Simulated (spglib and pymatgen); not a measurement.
## PrCo₈P₅ structure problem

Space group Pmmn, origin choice 1 (No. 59); a = 3.545 Å, b = 10.423 Å, c = 9.242 Å, α = β = γ = 90.00°

```tsv
atom	site	symmetry	x	y	z
Pr	2a	mm2	0.0000	0.0000	0.8232
Co	4e	m..	0.0000	0.1668	0.5209
Co	4e	m..	0.0000	0.2460	0.1104
Co	4e	m..	0.5000	0.1427	0.3025
Co	2a	mm2	0.0000	0.0000	0.1516
Co	2b	mm2	0.0000	0.5000	0.4540
P	4e	m..	0.5000	0.1195	0.0675
P	4e	m..	0.0000	0.3074	0.3391
P	2a	mm2	0.0000	0.0000	0.3853
```

Which reflections appear in the electron diffraction pattern down [010]?

one of each Friedel pair, out to 0.71 1/Å (kinematic intensities, thin crystal, no double diffraction; above 0.5 % of the strongest):

```json
[
 {"hkl": "001", "g (1/Å)": "0.108", "d (Å)": "9.242", "I (%)": "0.6"},
 {"hkl": "003", "g (1/Å)": "0.325", "d (Å)": "3.081", "I (%)": "6.2"},
 {"hkl": "102", "g (1/Å)": "0.356", "d (Å)": "2.812", "I (%)": "1.0"},
 {"hkl": "1 0 -2", "g (1/Å)": "0.356", "d (Å)": "2.812", "I (%)": "1.0"},
 {"hkl": "103", "g (1/Å)": "0.430", "d (Å)": "2.325", "I (%)": "7.1"},
 {"hkl": "1 0 -3", "g (1/Å)": "0.430", "d (Å)": "2.325", "I (%)": "7.1"},
 {"hkl": "004", "g (1/Å)": "0.433", "d (Å)": "2.310", "I (%)": "5.3"},
 {"hkl": "005", "g (1/Å)": "0.541", "d (Å)": "1.848", "I (%)": "13"},
 {"hkl": "200", "g (1/Å)": "0.564", "d (Å)": "1.772", "I (%)": "100"},
 {"hkl": "105", "g (1/Å)": "0.610", "d (Å)": "1.639", "I (%)": "4.9"},
 {"hkl": "1 0 -5", "g (1/Å)": "0.610", "d (Å)": "1.639", "I (%)": "4.9"},
 {"hkl": "006", "g (1/Å)": "0.649", "d (Å)": "1.540", "I (%)": "5.3"},
 {"hkl": "203", "g (1/Å)": "0.651", "d (Å)": "1.536", "I (%)": "2.7"},
 {"hkl": "2 0 -3", "g (1/Å)": "0.651", "d (Å)": "1.536", "I (%)": "2.7"},
 {"hkl": "204", "g (1/Å)": "0.711", "d (Å)": "1.406", "I (%)": "1.5"},
 {"hkl": "2 0 -4", "g (1/Å)": "0.711", "d (Å)": "1.406", "I (%)": "1.5"}
]
```

Structure: Materials Project mp-1193900, relaxed with DFT. (spglib and pymatgen; tolerance 0.01 Å.)
